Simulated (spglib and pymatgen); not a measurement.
# Al₃CrO₆ structure problem

```cif
data_Al9Cr3O18
_chemical_formula_sum 'Al9 Cr3 O18'
_space_group_name_H-M_alt 'R3 :H'
_space_group_IT_number 146
_space_group_name_Hall 'R 3'
_cell_length_a 4.81898
_cell_length_b 4.81898
_cell_length_c 13.12155
_cell_angle_alpha 90.000
_cell_angle_beta 90.000
_cell_angle_gamma 120.000
loop_
_atom_site_label
_atom_site_type_symbol
_atom_site_symmetry_multiplicity
_atom_site_Wyckoff_symbol
_atom_site_fract_x
_atom_site_fract_y
_atom_site_fract_z
_atom_site_occupancy
Al1 Al 3 a 0.00000 0.00000 0.85082 1
Al2 Al 3 a 0.00000 0.00000 0.34951 1
Al3 Al 3 a 0.00000 0.00000 0.14733 1
Cr1 Cr 3 a 0.00000 0.00000 0.64877 1
O1 O 9 b 0.66276 0.01913 0.08362 1
O2 O 9 b 0.30640 0.01473 0.24738 1
```

Q: With the formal charges Al +3, Cr +3, O -2, give the electrostatic site potentials and the Ewald energy per formula unit.

A: Ewald energy -373.37 eV per Al3CrO6 (-36025 kJ/mol). Potentials: Al (3a at 0.000, 0.000, 0.851) -36.61 V, Al (3a at 0.000, 0.000, 0.350) -36.49 V, Al (3a at 0.000, 0.000, 0.147) -36.95 V, Cr (3a) -34.55 V, O (9b at 0.663, 0.019, 0.084) 26.10 V, O (9b at 0.306, 0.015, 0.247) 26.06 V (zero of potential: the cell average). This is the point-charge term alone, without repulsion, polarisation or covalency.

The structure is the DFT-relaxed one (GGA, GGA+U or r2SCAN) of Materials Project entry mp-1228485. (spglib and pymatgen; tolerance 0.01 Å.)
